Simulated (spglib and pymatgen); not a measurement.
Space group Amm2 (No. 38); a = 8.3022 Å, b = 10.0330 Å, c = 5.7809 Å, α = 90.00°, β = 90.00°, γ = 90.00°

```tsv
atom	site	symmetry	x	y	z
Nb	4e	m..	0.5000	0.1694	0.1352
Nb	2b	mm2	0.5000	0.5000	0.1281
Ag	4d	m..	0.0000	0.1579	0.4908
Te	2a	mm2	0.0000	0.0000	0.9645
S	8f	1	0.3082	0.1665	0.4667
S	4c	.m.	0.3168	0.0000	0.9658
```

Question: Do the factor-group analysis of the Γ-point phonons.

Answer: Point group mm2, 12 atoms in the primitive cell, 36 modes. Γ = 11A1 + 6A2 + 9B1 + 10B2. Acoustic: A1 + B1 + B2. IR active: 10A1 + 8B1 + 9B2. Raman active: 10A1 + 6A2 + 8B1 + 9B2. Silent: none. (Labels as in phonopy's character tables, standard setting.)

Coordinates from mp-1220648 of the Materials Project (computed, not measured). Analysis: spglib and pymatgen, 0.01 Å.
